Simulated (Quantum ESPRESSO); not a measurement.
# Input and output of a self-consistent single point for NaH (Fm-3m, 2 atoms in the cell) (Quantum ESPRESSO)

Computed with PBE, PseudoDojo standard norm-conserving (PBE) pseudopotentials (plane waves; Quantum ESPRESSO).

Input:

```fortran
&CONTROL
   calculation = 'scf'
   prefix = 'scf'
   outdir = './tmp/'
   pseudo_dir = './'
   tprnfor = .true.
   tstress = .true.
/
&SYSTEM
   ibrav = 0
   nat = 2
   ntyp = 2
   ecutwfc = 90
   occupations = 'smearing'
   smearing = 'fd'
   degauss = 0.000734986
/
&ELECTRONS
   conv_thr = 1.0d-9
/
ATOMIC_SPECIES
Na    22.9898  Na.upf
H      1.0080  H.upf
CELL_PARAMETERS {angstrom}
   0.0000000000     2.4278000000     2.4278000000
   2.4278000000     0.0000000000     2.4278000000
   2.4278000000     2.4278000000     0.0000000000
ATOMIC_POSITIONS {crystal}
Na    0.0000000000    0.0000000000    0.0000000000
H     0.5000000000    0.5000000000    0.5000000000
K_POINTS {automatic}
7 7 7  0 0 0
```

The program printed (abridged):

```
     Message from routine setup:
     using ibrav=0 with symmetry is DISCOURAGED, use correct ibrav instead
     G-vector sticks info
     --------------------
     sticks:   dense  smooth     PW     G-vecs:    dense   smooth      PW
     Sum        1039    1039    313                22219    22219    3647

     bravais-lattice index     =            0
     lattice parameter (alat)  =       6.4882  a.u.
     unit-cell volume          =     193.1369 (a.u.)^3
     number of atoms/cell      =            2
     number of atomic types    =            2
     number of electrons       =        10.00
     number of Kohn-Sham states=            9
     kinetic-energy cutoff     =      90.0000  Ry
     charge density cutoff     =     360.0000  Ry
     scf convergence threshold =      1.0E-09
     mixing beta               =       0.7000
     number of iterations used =            8  plain     mixing
     Exchange-correlation= PBE
                           (   1   4   3   4   0   0   0)

     crystal axes: (cart. coord. in units of alat)
               a(1) = (   0.000000   0.707107   0.707107 )
               a(2) = (   0.707107   0.000000   0.707107 )
               a(3) = (   0.707107   0.707107   0.000000 )

     reciprocal axes: (cart. coord. in units 2 pi/alat)
               b(1) = ( -0.707107  0.707107  0.707107 )
               b(2) = (  0.707107 -0.707107  0.707107 )
               b(3) = (  0.707107  0.707107 -0.707107 )

     ./Na.upf
     Pseudo is Norm-conserving, Zval =  9.0
     Using radial grid of 1992 points,  4 beta functions with:

     ./H.upf
     Pseudo is Norm-conserving, Zval =  1.0
     Using radial grid of 1166 points,  3 beta functions with:

     atomic species   valence    mass     pseudopotential
     Na                9.00    22.98980     Na( 1.00)
     H                 1.00     1.00800     H ( 1.00)

     48 Sym. Ops., with inversion, found

   Cartesian axes

     site n.     atom                  positions (alat units)
         1        Na     tau(   1) = (   0.0000000   0.0000000   0.0000000  )
         2        H      tau(   2) = (   0.7071068   0.7071068   0.7071068  )

     number of k points=    20  Fermi-Dirac smearing, width (Ry)=  0.0007
                       cart. coord. in units 2pi/alat
        k(    1) = (   0.0000000   0.0000000   0.0000000), wk =   0.0058309
        k(    2) = (   0.1010153   0.1010153  -0.1010153), wk =   0.0466472
        k(    3) = (   0.2020305   0.2020305  -0.2020305), wk =   0.0466472
   [... 17 lines left out ...]

     Dense  grid:    22219 G-vectors     FFT dimensions: (  40,  40,  40)

     Initial potential from superposition of free atoms

     starting charge       9.9937, renormalised to      10.0000

     Self-consistent Calculation

     iteration #  1     ecut=    90.00 Ry     beta= 0.70
     Davidson diagonalization with overlap
     ethr =  1.00E-02,  avg # of iterations =  4.6

     Threshold (ethr) on eigenvalues was too large:
     Diagonalizing with lowered threshold

     Davidson diagonalization with overlap
     ethr =  9.14E-04,  avg # of iterations =  1.1

     total energy              =     -92.60901591 Ry
     estimated scf accuracy    <       0.09140788 Ry

     iteration #  2     ecut=    90.00 Ry     beta= 0.70
     Davidson diagonalization with overlap
     ethr =  9.14E-04,  avg # of iterations =  2.0

     total energy              =     -92.62291792 Ry
     estimated scf accuracy    <       0.00124914 Ry

     iteration #  3     ecut=    90.00 Ry     beta= 0.70
     Davidson diagonalization with overlap
     ethr =  1.25E-05,  avg # of iterations =  3.5

     total energy              =     -92.62313297 Ry
     estimated scf accuracy    <       0.00006497 Ry

   [... 2 blocks of this kind left out ...]

     iteration #  6     ecut=    90.00 Ry     beta= 0.70
     Davidson diagonalization with overlap
     ethr =  5.46E-10,  avg # of iterations =  2.0

     total energy              =     -92.62314396 Ry
     estimated scf accuracy    <          3.9E-09 Ry

     iteration #  7     ecut=    90.00 Ry     beta= 0.70
     Davidson diagonalization with overlap
     ethr =  3.91E-11,  avg # of iterations =  2.0

     End of self-consistent calculation

          k = 0.0000 0.0000 0.0000 (  2733 PWs)   bands (ev):

   -49.5873 -21.4837 -21.4837 -21.4837  -2.8966  10.9679  16.2330  16.2330
    16.9928

          k = 0.1010 0.1010-0.1010 (  2761 PWs)   bands (ev):

   -49.5862 -21.5006 -21.4858 -21.4858  -2.5531   9.8449  13.2923  15.2574
    15.2574

   [... 18 blocks of this kind left out ...]

     the Fermi energy is     4.5716 ev

!    total energy              =     -92.62314396 Ry
     estimated scf accuracy    <          6.3E-11 Ry
     smearing contrib. (-TS)   =      -0.00000000 Ry
     internal energy E=F+TS    =     -92.62314396 Ry

     The total energy is F=E-TS. E is the sum of the following terms:
     one-electron contribution =     -72.00679738 Ry
     hartree contribution      =      36.97481136 Ry
     xc contribution           =     -14.48038201 Ry
     ewald contribution        =     -43.11077593 Ry

     convergence has been achieved in   7 iterations

     Forces acting on atoms (cartesian axes, Ry/au):

     atom    1 type  1   force =    -0.00000000    0.00000000    0.00000000
     atom    2 type  2   force =     0.00000000    0.00000000   -0.00000000

     Total force =     0.000000     Total SCF correction =     0.000000

          total   stress  (Ry/bohr**3)                   (kbar)     P=       -2.94
  -0.00001999   0.00000000   0.00000000           -2.94        0.00        0.00
   0.00000000  -0.00001999   0.00000000            0.00       -2.94        0.00
   0.00000000   0.00000000  -0.00001999            0.00        0.00       -2.94

   JOB DONE.
```

The run converged in 7 iterations.

The starting cell has typed, rounded lattice constants, without a prior relaxation at this level. Its lattice was rescaled by up to half a per cent.
